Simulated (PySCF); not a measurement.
Gas-phase reaction: CH2CF2 + CH2 → 2 F + C3H4 (allene)

Method: PySCF energies plus ideal-gas RRHO corrections (1 bar). † marks an energy on the PBE0/def2-TZVP geometry and frequencies; other levels use their own. CCSD(T) freezes the core. 6-31G* has spherical d functions here. Open shells (unrestricted): CH2 (multiplicity 3), F (multiplicity 2); the rest are closed-shell singlets. Spin-orbit splitting is ignored; it lowers the true energy and changes the entropy of F. CCSD(T) isn't extrapolated to the basis-set limit.

ωB97X-V/def2-TZVP† gives ΔH°(298 K) = 311 kJ.

### Question
What do PBE0/def2-QZVP†, HF/6-31G*, CCSD(T)/def2-SVP† give?

### Answer
PBE0/def2-QZVP†: 316 kJ; HF/6-31G*: 192 kJ; CCSD(T)/def2-SVP†: 288 kJ. For scale, ΔH°(298 K) is 311 kJ at this level, 312 kJ at ωB97M-V/def2-TZVP†, and runs from 154 to 451 kJ over the 20 levels computed.
